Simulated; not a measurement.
# What NaGeH3 (model cell, started as cubic perovskite with Ge in the octahedra) distorts into, part 4 of 4

Wanted: the energy along a soft mode of NaGeH3 (model cell, started as cubic perovskite with Ge in the octahedra) and the structure at the end.

DFT PBE, scalar-relativistic, plane waves, PAW.

So far. Step 5 (Energy along the mode, all amplitudes (two of the runs …): The lowest of the steps tried is at 0.32 Å, 43.9 meV/atom below the parent; the bottom of the well need not coincide with a step. Step 7 (The new phase in its own primitive cell): The largest force component left is 0.27 meV/Å and the pressure is 0.002 GPa, within the tolerances set. The cell now holds 15.70 Å³/atom. The relaxed cell has a, b, c = 8.215, 4.896, 7.805 Å (conventional setting).

The structure was built from a prototype and need not be the compound's stable phase.

In doubt: the program warns that the response may not be converged on this k-mesh, which bears on the force constants and all frequencies.

### Step 8. Modes of the new phase, k-mesh 6×6×4, occupations fixed

A relaxed structure may still be a saddle point, so its zone-centre modes are computed. The response to a homogeneous field gives the Born charges and the dielectric tensor.

File input.yaml:

```yaml
crystal:
  lattice:
    - [4.1072742303, -2.4478567497, 0.0]
    - [4.1072742303, 2.4478567497, 0.0]
    - [0.0, 0.0, 7.8053646188]
  atoms:
    - { symbol: Na, position: [0.0, 0.0, 0.5] }
    - { symbol: Na, position: [0.0, 0.0, 0.0] }
    - { symbol: Ge, position: [0.5401853437, 0.4598146563, 0.25] }
    - { symbol: Ge, position: [0.4598146563, 0.5401853437, 0.75] }
    - { symbol: H, position: [0.5, 0.5, 0.0] }
    - { symbol: H, position: [0.5, 0.5, 0.5] }
    - { symbol: H, position: [0.4611440867, 0.8261001552, 0.25] }
    - { symbol: H, position: [0.5388559133, 0.1738998448, 0.75] }
    - { symbol: H, position: [0.1738998448, 0.5388559133, 0.25] }
    - { symbol: H, position: [0.8261001552, 0.4611440867, 0.75] }
kpoints:
  mp_grid: { grid: [6, 6, 4] }
hamiltonian:
  xc: pbe
scf:
  occupations: { method: fixed }
output:
  eigenvalues: true
phonons:
  method: dfpt
  dielectric: true
  rigid_motions: translations
```

Run with:

```sh
dft run input.yaml --threads 8 --pin off --max-ram 14336MiB --backend cpu --events-out ev --progress --plain --runs-dir out
```

Numbers of over 12 decimals in the logs are rounded to 6 here.

The log of the run:

```text
[...]
Crystal: 10 atoms, lattice volume = 156.951 Å³
Basis set: ecut = 420 eV, 3047 PW (Γ), exchange–correlation on 64×64×108 points (8 copies of the dense FFT grid, shifted against one another)
Bands: 36, of which v1, the nominal top of the filled ones, is band 26 counted from 1 (25 counted from 0)
Symmetry: 8 space group operations
k-points: 76 of 144 (irreducible under 1 space group operation, time reversal used)
[...]
SCF iter   1: F=—  HF=-11657.568987 eV  |F-HF|=—  |Δ(HF+E_count)|=         —  Δρ=3.99e-3  dr2=4.22e-2  ethr=1.77e-3  ⟨swp⟩=4.6  Hψ=9144  notcnv=0  defer=588
[...]
SCF iter   9: F=-11657.558363 eV  HF=-11657.558363 eV  |F-HF|=9.28e-11  |Δ(HF+E_count)|=   5.22e-9  Δρ=1.46e-7  dr2=4.26e-11  ethr=1.00e-12  ⟨swp⟩=10.8  Hψ=17888  notcnv=0
SCF 1 converged in 9 iterations: F = -11657.558363 eV  dr2 = 4.26e-11
[...]
NSCF: frozen V_eff on 7 k-points
DFPT response loops at Γ: preconditioner auto → none (the input reference at scf.mixing.eps_inf says where Resta's filter doesn't serve); β = 0.50; Broyden in place of MSR1
── the response to a field inside a basis, on 10×10×10 k-points: an SCF that follows is theirs, and a resumed run solves both again ──
Bands: 27, of which v1, the nominal top of the filled ones, is band 26 counted from 1 (25 counted from 0)
k-points: 150
[...]
Eigensolver: Dense (150 Hₖ)
SCF iter   1: F=—  HF=-11657.555421 eV  |F-HF|=—  |Δ(HF+E_count)|=         —  Δρ=7.28e-4  dr2=7.76e-4  ethr=1.00e-1
[...]
SCF iter   5: F=-11657.555255 eV  HF=-11657.555255 eV  |F-HF|=6.37e-8  |Δ(HF+E_count)|=   2.67e-7  Δρ=4.77e-6  dr2=5.57e-8  ethr=1.06e-9
SCF 1 converged in 5 iterations: F = -11657.555255 eV  dr2 = 5.57e-8
[...]
WARN: field response: inside a basis, on 10×10×10 points, no mesh in reach settles it: take ε∞, Z* and everything formed from them with what they may err, as stated (eps_inf_uncertainty, zstar_uncertainty_e), and compare with field_mesh: kpoints on a denser kpoints.mp_grid
WARN: field response: ε∞ stands inside a basis, on 10×10×10 points; the force constants stand on the 6×6×4 k-mesh, whose period is 7.44 times the interband length at k = (0.0000, 0.0000, 0.0000), direct gap 1.162 eV, under 14: take them and everything formed from them as unconverged, and compare with a denser kpoints.mp_grid
SCF converged after 9 iterations
Free energy (F): -11657.558363 eV
[...]
Internal energy: -11657.558363 eV  (E = F + TS)
E sigma→0 (E₀):  -11657.558363 eV
Fermi energy:    2.944762 eV
[...]
--- Band table (eV; the first three rows and the last of 76) ---
  k-point 0: bands = [... 22 lower, -0.3726, 0.3892, 0.9780, 2.8045, 3.9660, 4.3577, 5.4461, 5.9862, ... 6 higher]
  k-point 1: bands = [... 22 lower, -0.4015, -0.0192, 1.0510, 1.9153, 3.8310, 4.8554, 6.0017, 6.1484, ... 6 higher]
  k-point 2: bands = [... 22 lower, -0.4703, -0.4703, 1.2931, 1.2931, 4.2014, 4.2014, 6.0843, 6.0843, ... 6 higher]
  k-point 75: bands = [... 22 lower, -1.0099, -1.0099, 0.6530, 0.6530, 5.3478, 5.3478, 6.1776, 6.1776, ... 6 higher]
--- Phonons (Γ-DFPT): 12 representative perturbations + reference, on 76 of 144 k-points (Σ response iterations 48) ---
  k mesh reduced under 1 symmetry operation, with k and −k counted as one. Each operation leaves every solved perturbation unchanged. A smaller set is not considered because the run solves the response to a homogeneous field
  ASR residual: 8.419e-5 → 0.000e0 eV/Å²; symmetrization residual: 2.492e-6 eV/Å²
  ASR residual per site (eV/Å²): 8.42e-5 8.42e-5 4.76e-5 4.76e-5 1.22e-5 1.22e-5 2.33e-5 2.33e-5 2.33e-5 2.33e-5
  Γ frequencies (cm⁻¹): -1303.70 -135.31 -66.06 -43.06 -25.66 0.00 0.00 0.00 80.88 130.13 134.04 135.01 139.21 199.42 227.56 283.11 284.75 671.77 696.98 711.19 785.05 808.54 814.69 840.63 873.80 1247.45 1733.82 1735.16 1735.71 1736.21
  ε∞ (high-frequency dielectric tensor):
        3.282269     0.000000    -0.000000
        0.000000     3.930698     0.000000
       -0.000000     0.000000    25.765434
  softest optical mode at Γ: -1303.70 cm⁻¹; the repairs (sum rule, projections) moved no ω² at Γ by more than (5.22 cm⁻¹)²
  Born effective charges Z* (e; rows j = field, columns β = displacement):
    site 0:
         0.78938   -0.00000    0.00000
         0.00000    1.34574   -0.05655
        -0.00000   -0.28740    1.20292
    site 1:
         0.78938   -0.00000   -0.00000
        -0.00000    1.34574    0.05655
        -0.00000    0.28740    1.20292
    site 2:
         0.54213    0.00000    0.00000
         0.00000    0.31593    0.00000
         0.00000    0.00000    8.54899
    site 3:
         0.54213    0.00000    0.00000
         0.00000    0.31593    0.00000
         0.00000    0.00000    8.54899
    site 4:
        -0.21196   -0.00000   -0.00000
         0.00000   -0.22439   -0.10708
        -0.00000    1.22879   -8.29606
    site 5:
        -0.21196   -0.00000   -0.00000
        -0.00000   -0.22439    0.10708
        -0.00000   -1.22879   -8.29606
    site 6:
        -0.55977   -0.36010   -0.00000
        -0.26503   -0.71864   -0.00000
        -0.00000   -0.00000   -0.72793
    site 7:
        -0.55977   -0.36010   -0.00000
        -0.26503   -0.71864   -0.00000
        -0.00000   -0.00000   -0.72793
    site 8:
        -0.55977    0.36010    0.00000
         0.26503   -0.71864   -0.00000
         0.00000   -0.00000   -0.72793
    site 9:
        -0.55977    0.36010    0.00000
         0.26503   -0.71864   -0.00000
         0.00000   -0.00000   -0.72793
  Z* charge neutrality: 2.861e-1 e pre-enforcement
  solved inside a basis spanned on kpoints, on 10×10×10 k-points transformed towards the longest dipole, which do not settle them: ε∞ is read to err by 7.8e-1, Z* by 4.5e-1 e (field_mesh: kpoints solves on kpoints); Z* is corrected for what the basis lacks
  optical modes at Γ without the LO–TO term, one row a degenerate level:
      ω (cm⁻¹)  modes    IR ((D/Å)²/amu)
      -1303.70      1          3305.5897
       -135.31      1             0.0000
        -66.06      1             0.5985
        -43.06      1             1.8487
        -25.66      1             0.0000
         80.88      1             0.0000
        130.13      1             0.0000
[...]
optical modes at Γ + LO–TO along q̂ = [1.0000, 0.0000, 0.0000]:
      ω (cm⁻¹)  modes    IR ((D/Å)²/amu)
[...]
optical modes at Γ + LO–TO along q̂ = [0.0000, 1.0000, 0.0000]:
      ω (cm⁻¹)  modes    IR ((D/Å)²/amu)
[...]
optical modes at Γ + LO–TO along q̂ = [0.0000, 0.0000, 1.0000]:
      ω (cm⁻¹)  modes    IR ((D/Å)²/amu)
[...]
696.98      1             1.8308
        711.19      1             0.0000
        785.05      1             1.6790
        808.54      1            14.1958
        814.69      1             0.0000
        840.63      1             0.0000
        882.68      1            98.9381
       1247.45      1             1.2000
       1733.82      1             0.0000
       1735.16      1            38.1499
       1735.71      1             0.0000
       1736.21      1            39.3456
```

Wall time 1.8 min (8 threads of Arm Neoverse V2, shared host); peak memory 2 GiB.

Numbers from this step:

```
sum-rule residual before enforcement                    : 8.42e-5 eV/Å²
miss of the charge sum rule                             : 0.2861 e
estimated error of the dielectric tensor                : 0.7804
estimated error of the Born charges                     : 0.4520 e
point group                                             : mmm
highest optical mode at the zone centre (no LO-TO term) : 1736 cm⁻¹
lowest optical zone-centre mode                         : -1304 cm⁻¹
mean high-frequency dielectric constant                 : 10.99
largest Born charge (third of the trace)                : 3.136 e
top of the zone-centre spectrum with the field          : 1783 cm⁻¹
```

Patterns of degenerate modes are one choice out of their space. The modes at Γ (shares of kinetic energy by element, %) (negative means imaginary):

```
mode  frequency (cm⁻¹)  symmetry  Na %  Ge %  H %
   1           -1303.7       B1u     0     2   98
   2            -135.3        Au     2     0   98
   3             -66.1       B1u    61     2   37
   4             -43.1       B3u    76    21    3
   5             -25.7        Au    98     0    2
   6               0.0  acoustic    23    74    3
   7               0.0  acoustic    23    74    3
   8               0.0  acoustic    23    74    3
   9              80.9       B1g     0    97    3
  10             130.1       B3g     0    98    2
  11             134.0       B1u    63    22   15
  12             135.0        Ag     0    97    3
  13             139.2       B2u    92     8    0
  14             199.4       B2u    85    15    1
  15             227.6       B1u    53     0   47
  16             283.1       B1g     0     1   99
  17             284.8       B3u     1     3   96
  18             671.8       B2g     0     0  100
  19             697.0       B3u     0     1   99
  20             711.2       B3g     0     2   98
  21             785.0       B2u     0     1   99
  22             808.5       B2u     0     2   98
  23             814.7        Ag     0     2   98
  24             840.6        Au     0     0  100
  25             873.8       B1u     0     1   99
  26            1247.5       B2u     0     0  100
  27            1733.8        Ag     0     1   99
  28            1735.2       B2u     0     1   99
  29            1735.7       B1g     0     1   99
  30            1736.2       B3u     0     1   99
```

Displacements in mode 1 (-1303.7 cm⁻¹), the largest set to 1:
```
Na1  0.00  0.00  0.00
Na2  0.00  0.00  0.00
Ge3  0.00  0.00 -0.02
Ge4  0.00  0.00 -0.02
H5   0.00 -0.18  1.00
H6   0.00  0.18  1.00
H7   0.00  0.00  0.12
H8   0.00  0.00  0.12
H9   0.00  0.00  0.12
H10  0.00  0.00  0.12
```

Displacements in mode 30 (1736.2 cm⁻¹), the largest set to 1:
```
Na1  0.00  0.00  0.00
Na2  0.00  0.00  0.00
Ge3 -0.03  0.00  0.00
Ge4 -0.03  0.00  0.00
H5  -0.01  0.00  0.00
H6  -0.01  0.00  0.00
H7   1.00  0.93  0.00
H8   1.00  0.93  0.00
H9   1.00 -0.93  0.00
H10  1.00 -0.93  0.00
```

High-frequency dielectric tensor, which the program warns is not settled by the k meshes in reach. Tensor:

```
       x      y      z
x  3.282      0      0
y      0  3.931      0
z      0      0  25.77
```

Optical modes at the zone centre, without and with the macroscopic field of the longitudinal modes; each column is sorted by frequency, so a row need not hold one and the same mode. Modes with and without the field, by row:

```
rank among optical modes  no field (cm⁻¹)  q along (1, 0, 0) (cm⁻¹)  q along (0, 1, 0) (cm⁻¹)  q along (0, 0, 1) (cm⁻¹)
                       1            -1304                     -1304                     -1304                    -177.6
                       2           -135.3                    -135.3                    -135.3                    -135.3
                       3            -66.1                     -66.1                     -66.1                     -43.1
                       4            -43.1                     -25.7                     -43.1                     -25.7
                       5            -25.7                      70.3                     -25.7                      30.6
                       6             80.9                      80.9                      80.9                      80.9
                       7            130.1                     130.1                     130.1                     130.1
                       8              134                       134                       134                       135
                       9              135                       135                       135                     139.2
                      10            139.2                     139.2                     149.5                     199.4
                      11            199.4                     199.4                     227.6                     220.2
                      12            227.6                     227.6                     228.1                     283.1
                      13            283.1                     283.1                     283.1                     284.8
                      14            284.8                     292.2                     284.8                     286.4
                      15            671.8                     671.8                     671.8                     671.8
                      16              697                     702.2                       697                       697
                      17            711.2                     711.2                     711.2                     711.2
                      18              785                       785                     786.6                       785
                      19            808.5                     808.5                     814.7                     808.5
                      20            814.7                     814.7                     839.2                     814.7
                      21            840.6                     840.6                     840.6                     840.6
                      22            873.8                     873.8                     873.8                     882.7
                      23             1248                      1248                      1249                      1248
                      24             1734                      1734                      1734                      1734
                      25             1735                      1735                      1736                      1735
                      26             1736                      1736                      1736                      1736
                      27             1736                      1783                      1774                      1736
```

Born charge (rows field, columns displacement) (e), principal values of the symmetric part by kind of site:

```
atom  atoms with these values    low  middle   high   mean
 Na1                        2   0.79    1.09   1.46   1.11
 Ge3                        2   0.32    0.54   8.55   3.14
  H5                        2  -8.33   -0.21  -0.19  -2.91
  H7                        4  -0.96   -0.73  -0.32  -0.67
```

In full for Na1:

```
 0.79  0.00  0.00
 0.00  1.35 -0.06
 0.00 -0.29  1.20
```

Transverse modes; imaginary modes are left out. Infrared lines, with heights relative to the strongest:

```
position (cm⁻¹)  lines merged  relative intensity
             81             1                 0.0
            130             1                 0.0
            134             1                 6.2
            135             1                 0.0
            139             1                 4.0
            199             1                 8.8
            228             1                 0.6
            283             1                 0.0
            285             1                 2.6
            672             1                 0.0
            697             1                 4.7
            711             1                 0.0
            785             1                 4.3
            808             1                  36
            815             1                 0.0
            841             1                 0.0
            874             1                  22
           1248             1                 3.0
           1734             1                 0.0
           1735             1                  97
           1736             2                 100
```

Before it was imposed, the acoustic sum rule was missed by 8.4e-5 eV/Å² and the charge sum rule by 0.29 e. The charge miss is large and points to the mesh or the basis. The lowest optical mode is imaginary, 1303.7i cm⁻¹, so the energy falls along it.

The log warns of the k mesh: “the force constants stand on the 6×6×4 k-mesh, whose period is 7.44 times the interband length at k = (0.0000, 0.0000, 0.0000), direct gap 1.162 eV, under 14: take them and everything formed from them as unconverged”.

### Step 9. Summary of results

| Item | Value |
| --- | --- |
| unstable mode of the parent | q = (0, 0, -0.5), 1338i cm⁻¹ |
| depth at the lowest point sampled | 43.9 meV/atom |
| largest atomic shift at that point | 0.32 Å |
| space group reached (within 0.01 Å) | Cmcm |
| energy gained over the parent (first relaxation, on the mesh of the frozen mode) | 126 meV/atom |
| volume per atom, phase reached | 15.7 Å³ |
| gap on the k-mesh, phase reached | 0.886 eV |
| lowest optical zone-centre mode, phase reached | -1304 cm⁻¹ |
| highest optical mode at the zone centre (no LO-TO term), phase reached | 1736 cm⁻¹ |

In words: Along this mode the structure falls into Cmcm, 126 meV/atom below the parent. At the parent's cell the well is 43.92 meV/atom deep on the steps tried, with its lowest point at a shift of 0.32 Å. Relaxing atoms and cell changes the gain by +81.79 meV/atom against the lowest step (energies at zero smearing). Most of the total comes from this relaxation. The new phase still has an imaginary mode at the zone centre of its cell, so it is a saddle point on the way to a lower structure. Of the 5 patterns followed to their end from this parent, this one reaches the lowest energy. Each path keeps the symmetry of its pattern, so a lower phase may lie along a pattern not tried. With the field response the log warns that the k mesh is coarse for the force constants too, so the frequencies may not be converged. With no gap, or one that is small against the smearing, the frequencies hang on the k mesh and the smearing, most of all near Kohn anomalies. In at least one run the field response is not settled by the k meshes in reach, so its dielectric tensor, Born charges and longitudinal modes are rough. The volume moved by more than a tenth on the k mesh of the start, so the energy gain is rough. A phonon run warned that its eigensolver left some bands unconverged in a pass. The starting cell was built on a prototype and not taken from a measurement, so the phase need not exist.

[Logs are printed without paths, hosts, clocks, repeated set-up lines and the standing remarks that a program may print on its own settings, such as how far it seeks lower states.]

[Hosts, paths, dates, database ids (printed as entryN), source tags and the programs' standing remarks are cut or masked in the printed files.]
